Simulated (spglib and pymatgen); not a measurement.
Space group P2₁/c (No. 14); a = 5.7837 Å, b = 5.8566 Å, c = 10.0029 Å, α = 90.00°, β = 124.86°, γ = 90.00°

```tsv
atom	site	symmetry	x	y	z
Sr	4e	1	0.2603	0.0390	0.2507
Gd	2c	-1	0.0000	0.0000	0.5000
Ru	2b	-1	0.5000	0.5000	0.5000
O	4e	1	0.1911	0.4788	0.2691
O	4e	1	0.3509	0.2698	0.0432
O	4e	1	0.2718	0.8042	0.0403
```

**Question.** Do the factor-group analysis of the Γ-point phonons.

**Answer.** Point group 2/m, 20 atoms in the primitive cell, 60 modes. Γ = 12Ag + 12Bg + 18Au + 18Bu. Acoustic: Au + 2Bu. IR active: 17Au + 16Bu. Raman active: 12Ag + 12Bg. Silent: none. (Labels as in phonopy's character tables, standard setting.)

Coordinates from mp-16796 of the Materials Project (computed, not measured). Worked out with spglib and pymatgen to 0.01 Å.
